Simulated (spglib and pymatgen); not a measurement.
```yaml
crystal:
  lattice:
    - [0.00000, 3.24713, 3.24713]
    - [3.24713, 0.00000, 3.24713]
    - [3.24713, 3.24713, 0.00000]
  atoms:
    - { symbol: La, position: [0.00000, 0.00000, 0.00000] }
    - { symbol: Te, position: [0.50000, 0.50000, 0.50000] }
```

Problem. Convert this structure to an XYZ file.

Solution. 
```xyz
2
Lattice="0.0000 3.2471 3.2471 3.2471 0.0000 3.2471 3.2471 3.2471 0.0000" Properties=species:S:1:pos:R:3 pbc="T T T"
La     0.0000     0.0000     0.0000
Te     3.2471     3.2471     3.2471
```

Coordinates from mp-1560 of the Materials Project (computed, not measured). By spglib and pymatgen, symprec 0.01 Å.
